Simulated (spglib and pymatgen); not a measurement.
```
Zr3As2
1.0
   10.58756     0.00000     0.00000
    0.00000     3.76391     0.00000
    0.00000     0.00000    10.14826
Zr As
12 8
Cartesian
  2.27908   2.82293   2.06730
  8.30848   0.94098   8.08096
  3.01470   0.94098   7.14143
  7.57286   2.82293   3.00683
  1.31487   0.94098   4.38943
  9.27269   2.82293   5.75883
  3.97891   2.82293   9.46356
  6.60865   0.94098   0.68470
  0.46882   2.82293   8.87567
 10.11874   0.94098   1.27259
  4.82496   0.94098   3.80154
  5.76260   2.82293   6.34672
  3.23662   2.82293   5.06642
  7.35094   0.94098   5.08184
  2.05716   0.94098  10.14055
  8.53040   2.82293   0.00771
 10.29291   2.82293   3.25627
  0.29465   0.94098   6.89199
  5.58843   0.94098   8.33040
  4.99913   2.82293   1.81786
```

**Question.** Give the reciprocal lattice vectors (with 2π) and the volume of the Brillouin zone.

**Answer.** rows in 1/Å:
```
0.5934  0.0000  0.0000
0.0000  1.6693  0.0000
0.0000  0.0000  0.6191
```

Zone volume 0.6134 Å⁻³.

**Question.** How many irreducible k-points remain of a Γ-centred 3×9×4 mesh, with time reversal?

**Answer.** 30 of 108.

The structure is the DFT-relaxed one (GGA, GGA+U or r2SCAN) of Materials Project entry mp-972228. (spglib and pymatgen; tolerance 0.01 Å.)
